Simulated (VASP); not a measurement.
# Na2B: structure and properties in VASP, part 2 of 3

Wanted: the relaxed cell of Na2B and its properties. The cell is invented: other elements were put on sites of a known structure type. It may not be a known or stable phase. Left out of this account: at least 1 further run (elastic: elastic constants of a metal on too coarse a mesh). The atoms of the start are displaced at random from the sites of a P4/mmm cell.

VASP 6.6.1; PBEsol; plane waves and PAW (Na_pv, B); invented cell.

So far. Step 2 (Full relaxation (PBEsol)): It ends with a largest force of 0.003 eV/Å and a pressure of -0.04 GPa.

### Step 3. Second relaxation

A relaxation keeps the plane waves of the cell it began with, so it is repeated from the new cell, on a basis made for it. The mesh changes with the cell too.

INCAR reads:

```
SYSTEM = Na2B
PREC = Accurate
ENCUT = 420
EDIFF = 1E-06
NELM = 100
ISMEAR = 1
SIGMA = 0.2
LREAL = .FALSE.
ALGO = Normal
GGA = PS
LORBIT = 11
LWAVE = .FALSE.
LCHARG = .FALSE.
IBRION = 2
NSW = 60
ISIF = 3
EDIFFG = -0.01
```

POSCAR reads:

```
Na2B
1.0
    4.8382011200      0.0000000000      0.0000000000
    0.0000000000      4.8382011200      0.0000000000
    0.0000000000      0.0000000000      2.6463988900
Na B
2 1
Direct
    0.5000000000      0.0000000000      0.5000000000
    0.0000000000      0.5000000000      0.5000000000
    0.5000000000      0.5000000000      0.0000000000
```

KPOINTS reads:

```
Automatic mesh
0
Gamma
4 4 7
0 0 0
```

Potentials, in the order of the species: Na_pv and B (PBE family, release 64).

The cell reached was symmetrised within 0.01 Å before this step, which raises the operations from 1 to 16, which the run then keeps.

Command:

```console
mpirun -np 1 vasp_std
```

Output:

```text
[banner, memory and clock lines left out]
running    1 mpi-ranks, on    1 nodes
 distrk:  each k-point on    1 cores,    1 groups
 distr:  one band on    1 cores,    1 groups

 POSCAR found type information on POSCAR NaB
 POSCAR found :  2 types and       3 ions
 [... a notice as in an earlier step ...]

 LDA part: xc-table for (Slater+PW92), standard interpolation
 POSCAR, INCAR and KPOINTS ok, starting setup
 FFT: planning ... GRIDC
 FFT: planning ... GRID_SOFT
 FFT: planning ... GRID
 WAVECAR not read
 entering main loop
       N       E                     dE             d eps       ncg     rms          rms(c)
DAV:   1     0.106305217566E+03    0.10631E+03   -0.82939E+03   576   0.126E+03
DAV:   2    -0.122860665979E+01   -0.10753E+03   -0.10519E+03   600   0.324E+02
DAV:   3    -0.735419980549E+01   -0.61256E+01   -0.59955E+01   704   0.871E+01
DAV:   4    -0.749070909713E+01   -0.13651E+00   -0.13586E+00   652   0.122E+01
DAV:   5    -0.749342657950E+01   -0.27175E-02   -0.27162E-02   724   0.177E+00    0.235E+00
DAV:   6    -0.687677082601E+01    0.61666E+00   -0.86510E-01   732   0.601E+00    0.979E-01
DAV:   7    -0.679239014348E+01    0.84381E-01   -0.25652E-01   712   0.278E+00    0.536E-01
DAV:   8    -0.678624438872E+01    0.61458E-02   -0.26455E-02   620   0.152E+00    0.112E-01
DAV:   9    -0.678500308185E+01    0.12413E-02   -0.33127E-03   668   0.500E-01    0.448E-02
DAV:  10    -0.678500507697E+01   -0.19951E-05   -0.37852E-04   600   0.167E-01    0.185E-02
DAV:  11    -0.678501655575E+01   -0.11479E-04   -0.53134E-05   696   0.389E-02    0.101E-02
DAV:  12    -0.678500745821E+01    0.90975E-05   -0.31157E-05   616   0.268E-02    0.443E-03
DAV:  13    -0.678500680141E+01    0.65680E-06   -0.21992E-06   628   0.120E-02
   1 F= -.67850068E+01 E0= -.67832498E+01  d E =-.678501E+01
 curvature:   0.00 expect dE= 0.000E+00 dE for cont linesearch  0.000E+00
 trial: gam= 0.00000 g(F)=  0.000E+00 g(S)=  0.419E-04 ort = 0.000E+00 (trialstep = 0.100E+01)
 search vector abs. value=  0.419E-04
 bond charge predicted
       N       E                     dE             d eps       ncg     rms          rms(c)
DAV:   1    -0.678516443658E+01   -0.15698E-03   -0.42895E-03   664   0.132E+00    0.800E-02
DAV:   2    -0.678507305627E+01    0.91380E-04   -0.14958E-04   692   0.241E-01    0.410E-02
DAV:   3    -0.678504064494E+01    0.32411E-04   -0.50316E-05   680   0.141E-01    0.485E-03
DAV:   4    -0.678503839841E+01    0.22465E-05   -0.28609E-06   468   0.341E-02    0.493E-04
DAV:   5    -0.678503837100E+01    0.27413E-07   -0.99719E-08   292   0.400E-03
   2 F= -.67850384E+01 E0= -.67832881E+01  d E =-.315696E-04
 trial-energy change:   -0.000032  1 .order   -0.000032   -0.000042   -0.000021
 step:   2.0408(harm=  2.0408)  dis= 0.00000  next Energy=    -6.785050 (dE=-0.427E-04)
 reached required accuracy - stopping structural energy minimisation
```

The job ended after 36 s (1 MPI rank of AMD EPYC 7R43, shared host; peak memory 0.11 GiB).

OUTCAR, selected parts (step 3):

```text
  LATTYP: Found a simple tetragonal cell.
 ALAT       =     4.8382011200
 C/A-ratio  =     0.5469799259

 Subroutine GETGRP returns: Found 16 space group operations
 (whereof 16 operations were pure point group operations)

The static configuration has the point symmetry D_4h.

 Found     24 irreducible k-points:

   k-points           NKPTS =     24   k-points in BZ     NKDIM =     24   number of bands    NBANDS=     12

   dimension x,y,z NGX =    32 NGY =   32 NGZ =   18
   dimension x,y,z NGXF=    64 NGYF=   64 NGZF=   36

   ENCUT  =  420.0 eV  30.87 Ry    5.56 a.u.   8.08  8.08  4.42*2*pi/ulx,y,z

   NELECT =      17.0000    total number of electrons

 E-fermi :   1.2320

 k-point     1 :       0.0000    0.0000    0.0000
  band No.  band energies     occupation
    ...
      6     -22.6162      2.00000
      7      -5.8163      2.00000
      8       0.5894      2.00005
      9       0.5894      2.00005
     10       1.2469      0.87389
     11       5.3535      0.00000
     12       7.7805      0.00000

 k-point     2 :       0.2500    0.0000    0.0000
  band No.  band energies     occupation
    ...
      5     -22.6210      2.00000
      6     -22.6172      2.00000
      7      -5.6429      2.00000
      8      -0.7266      2.00000
      9       0.6967      2.00102
     10       2.4806     -0.00000
     11       5.4995      0.00000
     12       6.0688      0.00000

  Total       -0.0052803     -0.0052803     -0.0254177      0.0000000      0.0000000      0.0000000
  in kB       -0.1367396     -0.1367396     -0.6582211      0.0000000      0.0000000      0.0000000
  external PRESSURE =      -0.3105668 kB  Pullay stress =       0.0000000 kB

  energy-cutoff  :      420.00
  volume of cell :       61.87
      direct lattice vectors                 reciprocal lattice vectors
     4.836919241  0.000000000  0.000000000     0.206743167  0.000000000 -0.000000000
     0.000000000  4.836919241  0.000000000     0.000000000  0.206743167 -0.000000000
     0.000000000  0.000000000  2.644467025    -0.000000000 -0.000000000  0.378148032

 POSITION                                       TOTAL-FORCE (eV/Angst)
 -----------------------------------------------------------------------------------
      2.41846      0.00000      1.32223         0.000000      0.000000      0.000000
      0.00000      2.41846      1.32223        -0.000000     -0.000000      0.000000
      2.41846      2.41846      0.00000         0.000000      0.000000      0.000000
 -----------------------------------------------------------------------------------
    total drift:                                0.000000      0.000000     -0.000000

  FREE ENERGIE OF THE ION-ELECTRON SYSTEM (eV)
  ---------------------------------------------------
  free  energy   TOTEN  =        -6.7850383710 eV

  energy  without entropy=       -6.7797875945  energy(sigma->0) =       -6.78328811

 total charge
# of ion       s       p       d       tot
------------------------------------------
    1        0.106   5.997   0.000   6.103
    2        0.106   5.997   0.000   6.103
    3        0.773   0.689   0.000   1.462
--------------------------------------------------
tot          0.985  12.683   0.000  13.668

[... 1 part as in an earlier step ...]

[... 7 further parts left out ...]
```

CONTCAR:

```
Na2B
   1.00000000000000
     4.8369192407140478    0.0000000000000000    0.0000000000000000
     0.0000000000000000    4.8369192407140478    0.0000000000000000
     0.0000000000000000    0.0000000000000000    2.6444670248965521
  Na              B
     2     1
Direct
     0.5000000000000000    0.0000000000000000    0.5000000000000000
     0.0000000000000000    0.5000000000000000    0.5000000000000000
     0.5000000000000000    0.5000000000000000    0.0000000000000000
```

The run keeps the 16 symmetry operations of its start, so it cannot find a distortion of lower symmetry.

Little changed from the start: no atom moved by 0.005 Å and no cell edge by 0.1 %.

Numbers from this step:

```yaml
irreducible_k_points: 24
symmetry_operations: 16
free_energy_toten: -6.785 eV
energy_at_zero_smearing: -6.783 eV
fermi_energy: 1.232 eV
pressure: -0.03106 GPa
scf_cycles_over_all_ionic_steps: 18
```

It ends with forces that vanish by symmetry and a pressure of -0.03 GPa. The volume moved by only 0.13 %, so the volume is settled.

### Step 4. Density, ELF and potential (PBEsol)

A single point on the relaxed cell gives a clean self-consistent state, with density, ELF and potential written out.

Changes to INCAR since step 3:

```diff
@@ -12,6 +12,5 @@
 LWAVE = .FALSE.
-LCHARG = .FALSE.
-IBRION = 2
-NSW = 60
-ISIF = 3
-EDIFFG = -0.01
+LCHARG = .TRUE.
+ISIF = 2
+LELF = .TRUE.
+LVHAR = .TRUE.
```

POSCAR reads:

```
Na2B
1.0
    4.8369192407      0.0000000000      0.0000000000
    0.0000000000      4.8369192407      0.0000000000
    0.0000000000      0.0000000000      2.6444670249
Na B
2 1
Direct
    0.5000000000      0.0000000000      0.5000000000
    0.0000000000      0.5000000000      0.5000000000
    0.5000000000      0.5000000000      0.0000000000
```

KPOINTS is that of step 3.

Command:

```console
mpirun -np 1 vasp_std
```

Output:

```text
[... set-up lines as in an earlier step ...]
 entering main loop
       N       E                     dE             d eps       ncg     rms          rms(c)
DAV:   1     0.106523007529E+03    0.10652E+03   -0.83136E+03   576   0.126E+03
DAV:   2    -0.100010678742E+01   -0.10752E+03   -0.10529E+03   588   0.326E+02
DAV:   3    -0.736655653172E+01   -0.63664E+01   -0.61790E+01   716   0.894E+01
DAV:   4    -0.749253507157E+01   -0.12598E+00   -0.12555E+00   636   0.125E+01
DAV:   5    -0.749511777226E+01   -0.25827E-02   -0.25820E-02   728   0.177E+00    0.235E+00
DAV:   6    -0.687681902762E+01    0.61830E+00   -0.86191E-01   728   0.602E+00    0.980E-01
DAV:   7    -0.679231497461E+01    0.84504E-01   -0.25744E-01   712   0.279E+00    0.536E-01
DAV:   8    -0.678621946399E+01    0.60955E-02   -0.26680E-02   600   0.152E+00    0.114E-01
DAV:   9    -0.678493007405E+01    0.12894E-02   -0.33034E-03   652   0.501E-01    0.446E-02
DAV:  10    -0.678493640814E+01   -0.63341E-05   -0.38678E-04   616   0.169E-01    0.187E-02
DAV:  11    -0.678494795370E+01   -0.11546E-04   -0.54607E-05   716   0.397E-02    0.101E-02
DAV:  12    -0.678493870252E+01    0.92512E-05   -0.31608E-05   620   0.269E-02    0.442E-03
DAV:  13    -0.678493805759E+01    0.64492E-06   -0.21874E-06   628   0.120E-02
   1 F= -.67849381E+01 E0= -.67831880E+01  d E =-.525010E-02
```

The job ended after 28 s (1 MPI rank; peak memory 0.11 GiB).

OUTCAR, selected parts (step 4):

```text
  LATTYP: Found a simple tetragonal cell.
 ALAT       =     4.8369192407
 C/A-ratio  =     0.5467254865

The static configuration has the point symmetry D_4h.

 Found     24 irreducible k-points:

   NELECT =      17.0000    total number of electrons

 E-fermi :   1.2318

 k-point     1 :       0.0000    0.0000    0.0000
  band No.  band energies     occupation
    ...
      6     -22.6166      2.00000
      7      -5.8165      2.00000
      8       0.5893      2.00005
      9       0.5893      2.00005
     10       1.2469      0.87275
     11       5.3533      0.00000
     12       7.8170      0.00000

 k-point     2 :       0.2500    0.0000    0.0000
  band No.  band energies     occupation
    ...
      5     -22.6214      2.00000
      6     -22.6175      2.00000
      7      -5.6431      2.00000
      8      -0.7267      2.00000
      9       0.6965      2.00102
     10       2.4806     -0.00000
     11       5.4994      0.00000
     12       6.0688      0.00000

  Total       -0.0068570     -0.0068570     -0.0281631      0.0000000      0.0000000     -0.0000000
  in kB       -0.1775695     -0.1775695     -0.7293157      0.0000000      0.0000000     -0.0000000
  external PRESSURE =      -0.3614849 kB  Pullay stress =       0.0000000 kB

  energy-cutoff  :      420.00
  volume of cell :       61.87
      direct lattice vectors                 reciprocal lattice vectors
     4.836919241  0.000000000  0.000000000     0.206743167  0.000000000  0.000000000
     0.000000000  4.836919241  0.000000000     0.000000000  0.206743167  0.000000000
     0.000000000  0.000000000  2.644467025     0.000000000  0.000000000  0.378148032

 POSITION                                       TOTAL-FORCE (eV/Angst)
 -----------------------------------------------------------------------------------
      2.41846      0.00000      1.32223         0.000000      0.000000      0.000000
      0.00000      2.41846      1.32223         0.000000      0.000000      0.000000
      2.41846      2.41846      0.00000         0.000000      0.000000      0.000000
 -----------------------------------------------------------------------------------
    total drift:                                0.000000      0.000000     -0.000000

  FREE ENERGIE OF THE ION-ELECTRON SYSTEM (eV)
  ---------------------------------------------------
  free  energy   TOTEN  =        -6.7849380576 eV

  energy  without entropy=       -6.7796879533  energy(sigma->0) =       -6.78318802

[... 7 parts as in an earlier step ...]

[... 5 further parts left out ...]
```

Numbers from this step:

| Property | Result |
| --- | --- |
| SCF cycles | 13 |
| pressure | -0.03615 GPa |

Valence electrons inside each PAW sphere by angular momentum. Sphere charges, by row:

| atom | s (e) | p (e) | d (e) | tot (e) |
| --- | --- | --- | --- | --- |
| Na1 | 0.106 | 5.997 | 0 | 6.103 |
| Na2 | 0.106 | 5.997 | 0 | 6.103 |
| B3 | 0.773 | 0.689 | 0 | 1.462 |

Valence density in the ac plane at fractional y = 0.500, with atoms of Na and B within 0.2 Å of it. It is the smooth field of the valence electrons, not physical close to the nuclei.

Values in e/Å³, 8 rows by 14 columns, each cell a mean:
```
 0  0  0  0  0  0  1  0  1  0  0  0  0  0
 1  0  0  0  0  0  0  0  0  0  0  0  0  1
 5  2  0  0  0  0  0  0  0  0  0  0  1  4
10  5  1  0  0  0  0  0  0  0  0  0  2  8
 8  4  1  0  0  0  0  0  0  0  0  0  1  6
 2  1  0  0  0  0  0  0  0  0  0  0  0  2
 0  0  0  0  0  0  1  1  1  0  0  0  0  0
 0  0  0  0  0  1  0  0  1  0  0  0  0  0
```
Columns run along a (4.8 Å), rows up along c (2.6 Å). Atoms in or near the plane, at fractional coordinates: Na at (0.00, 0.50), B at (0.50, 0.00).

ELF in the ac plane at fractional y = 0.500, with atoms of Na and B within 0.2 Å of it. It is the smooth field of the valence electrons, not physical close to the nuclei.

Ten even steps from '_' (0.01) to '@' (0.84), each cell a mean:
```
____::##@@@@==::**@@@@++..__
--..__--%%@@%%##%%@@**..__::
::--....++##%%%%####--__::::
__::::__--++++**++==::__--__
__::..__==**####**++::__--..
--::__::##%%%%%%%%%%++....--
..__..++@@@@**++##@@%%--____
____--%%@@%%--..++@@@@**..__
```
Columns run along a (4.8 Å), rows up along c (2.6 Å). Atoms in or near the plane, at fractional coordinates: Na at (0.00, 0.50), B at (0.50, 0.00).

Electrostatic potential energy in the ac plane at fractional y = 0.500, with atoms of Na and B within 0.2 Å of it. With pseudopotentials it is smooth inside the atoms' cores, unlike the true potential.

Values in eV, 8 rows by 14 columns, each cell a mean:
```
 -3  -2   0   1  -1 -17 -24 -17 -27  -7   1   1   0  -2
-13  -8  -2   1   1  -5 -18 -22 -12  -1   1   0  -4 -11
-23 -17  -7   1   2   1  -1  -2   0   2   2  -1 -12 -20
-28 -22 -10   0   3   3   3   3   3   3   2  -3 -16 -25
-26 -20  -9   0   2   2   1   1   2   3   2  -2 -14 -23
-17 -12  -3   1   1  -2  -9 -12  -6   0   1   0  -7 -15
 -6  -3   0   1   0 -12 -26 -26 -23  -4   1   1  -1  -5
 -2  -1   1   1  -1 -21 -17  -4 -26  -9   0   1   0  -2
```
Columns run along a (4.8 Å; values clipped at the 3rd and 97th percentile), rows up along c (2.6 Å). Atoms in or near the plane, at fractional coordinates: Na at (0.00, 0.50), B at (0.50, 0.00).

In this run the pressure is -0.04 GPa, small enough to go on; single stress components reach 0.07 GPa.

### Step 5. Bands along the symmetry lines (PBEsol)

The mesh alone shows little of the dispersion and can miss band extrema, so KPOINTS_OPT adds a path through the symmetry points after the self-consistent cycle.

Changes to INCAR since step 4:

```diff
@@ -12,5 +12,2 @@
 LWAVE = .FALSE.
-LCHARG = .TRUE.
-ISIF = 2
-LELF = .TRUE.
-LVHAR = .TRUE.
+LCHARG = .FALSE.
```

POSCAR is that of step 4.

KPOINTS is that of step 4.

KPOINTS_OPT reads:

```
Line mode
16
Line-mode
Reciprocal
  0.00000000   0.00000000   0.00000000 GAMMA
  0.00000000   0.50000000   0.00000000 X

  0.00000000   0.50000000   0.00000000 X
  0.50000000   0.50000000   0.00000000 M

  0.50000000   0.50000000   0.00000000 M
  0.00000000   0.00000000   0.00000000 GAMMA

  0.00000000   0.00000000   0.00000000 GAMMA
  0.00000000   0.00000000   0.50000000 Z

  0.00000000   0.00000000   0.50000000 Z
  0.00000000   0.50000000   0.50000000 R

  0.00000000   0.50000000   0.50000000 R
  0.50000000   0.50000000   0.50000000 A

  0.50000000   0.50000000   0.50000000 A
  0.00000000   0.00000000   0.50000000 Z

  0.00000000   0.50000000   0.00000000 X
  0.00000000   0.50000000   0.50000000 R

  0.50000000   0.50000000   0.00000000 M
  0.50000000   0.50000000   0.50000000 A
```

Command:

```console
mpirun -np 1 vasp_std
```

Output:

```text
[... set-up lines as in an earlier step ...]
 entering main loop
       N       E                     dE             d eps       ncg     rms          rms(c)
[... 13 cycles as in an earlier step ...]
   1 F= -.67849381E+01 E0= -.67831880E+01  d E =-.525010E-02
 Start KPOINTS_OPT (optional k-point list driver)
k-point batch [1-24\144]
       N       E                     dE             ncg
DAV:   1    -0.429927030912E+04   -0.80877E+04      584
DAV:   2    -0.671775578086E+04   -0.24185E+04      604
DAV:   3    -0.683395811148E+04   -0.11620E+03      672
DAV:   4    -0.683591513245E+04   -0.19570E+01      628
DAV:   5    -0.683595669171E+04   -0.41559E-01      812
DAV:   6    -0.683595736905E+04   -0.67734E-03      688
DAV:   7    -0.683595739264E+04   -0.23591E-04      704
DAV:   8    -0.683595739287E+04   -0.23234E-06      384
[...]
k-point batch [121-144\144]
       N       E                     dE             ncg
DAV:   1    -0.415851401757E+04   -0.16670E+05      576
DAV:   2    -0.657329029712E+04   -0.24148E+04      588
DAV:   3    -0.669715330188E+04   -0.12386E+03      732
DAV:   4    -0.669922162581E+04   -0.20683E+01      632
DAV:   5    -0.669926201900E+04   -0.40393E-01      728
DAV:   6    -0.669926297015E+04   -0.95115E-03      644
DAV:   7    -0.669926300266E+04   -0.32516E-04      720
DAV:   8    -0.669926300375E+04   -0.10864E-05      516
DAV:   9    -0.669926300393E+04   -0.17821E-06      448
```

Elapsed: 1.7 min, on 1 MPI rank; peak memory 0.11 GiB.

Parts of OUTCAR (step 5):

```text
   NELECT =      17.0000    total number of electrons

 E-fermi :   1.2318

[... 20 parts as in an earlier step ...]

[... 2 further parts left out ...]
```

The electronic bands at the labelled points (eV, zero at the Fermi level; # counts the bands kept in this run):

| point | #1 | #2 | #3 | #4 |
| --- | --- | --- | --- | --- |
| Γ | -7.05 | -0.64 | -0.64 | 0.02 |
| 0.53 of the way | -6.86 | -2.05 | -0.52 | 1.34 |
| X | -6.67 | -2.70 | -0.41 | 2.53 |
| 0.53 of the way | -6.50 | -2.39 | -1.41 | 0.95 |
| M | -6.35 | -2.00 | -2.00 | 0.03 |
| 0.47 of the way | -6.67 | -1.95 | -1.50 | 1.49 |
| Γ | -7.05 | -0.64 | -0.64 | 0.02 |
| 0.53 of the way | -5.74 | 0.39 | 0.39 | 1.43 |
| Z | -3.18 | -1.79 | 1.74 | 1.74 |
| 0.53 of the way | -3.11 | -1.66 | 1.19 | 1.82 |
| R | -3.05 | -1.55 | 0.84 | 1.90 |
| 0.47 of the way | -3.00 | -1.47 | 0.99 | 1.57 |
| A | -2.95 | -1.36 | 1.22 | 1.22 |
| 0.47 of the way | -3.05 | -1.55 | 1.27 | 1.43 |
| Z | -3.18 | -1.79 | 1.74 | 1.74 |
| jump to X | -6.67 | -2.70 | -0.41 | 2.53 |
| 0.53 of the way | -5.44 | -1.31 | 0.60 | 2.38 |
| R | -3.05 | -1.55 | 0.84 | 1.90 |
| jump to M | -6.35 | -2.00 | -2.00 | 0.03 |
| 0.47 of the way | -5.47 | -0.96 | -0.96 | 1.09 |
| A | -2.95 | -1.36 | 1.22 | 1.22 |

Of the projections kept (Na, B), the largest for each band there, as a share of the weight inside these atoms' spheres; weight between the spheres isn't counted:

| point | #1 | #2 | #3 | #4 |
| --- | --- | --- | --- | --- |
| Γ | B 0.85 | B 0.80 | B 0.80 | B 0.54 |
| X | B 0.89 | Na 0.52 | B 0.84 | B 0.90 |
| M | B 0.92 | B 0.58 | B 0.58 | Na 1.00 |
| Γ | B 0.85 | B 0.80 | B 0.80 | B 0.54 |
| Z | B 0.93 | B 0.87 | B 1.00 | B 1.00 |
| R | B 0.97 | B 0.89 | B 0.79 | B 1.00 |

The electronic bands as a text plot (rows in eV):

```
    3.0 |                                         ***
    2.6 |    *                                   *
    2.1 |   * *
    1.7 |            *       * *********      ***    * **    *
    1.3 |  *   *    * *     * *   **    ******        *     * * *
    0.9 | *                         ****             *  *      *
    0.4 |*      *  *   *  ** *                      * **  **
    0.0 |        **     **  * *                   **     *    **
   -0.4 |******          ***                     *    *      *
   -0.9 |*             **                            * *    *
   -1.3 | *    *     **        *       *****               *    *
   -1.7 |       *  ****         *******     *****  **   * *
   -2.1 |  *    *****                             *      *
   -2.6 |   ****                                 *
   -3.0 |                        ****************       *       *
   -3.4 |                       *                      *
   -3.8 |                      *                               *
   -4.3 |                                             *
   -4.7 |                     *                              **
   -5.1 |                                            *
   -5.6 |                    *                      *       *
   -6.0 |                   *                      *      **
   -6.4 |      ******      *                     **      *
   -6.8 |******      ******
         Γ   X    M     Γ       Z    R   A     Z|X     R|M      A
```

There is no gap at this level.

Of the bands kept, 2 cross the Fermi level on this path.

(Part 2 of 3 ends here.)

[Lines on the potential files, build, host, timing and source positions are cut from VASP's logs without a mark.]

[Logs are printed without paths, hosts, clocks, repeated set-up lines and the standing remarks that a program may print on its own settings, such as how far it seeks lower states.]

[Hosts, paths, dates, database ids (printed as entryN), source tags and the programs' standing remarks are cut or masked in the printed files.]

[A measured line is paired with the nearest computed mode of its activity, which favours agreement.]

[In band tables of VASP the shares of atoms and orbitals are scaled to a sum of 1 inside the atoms' spheres.]
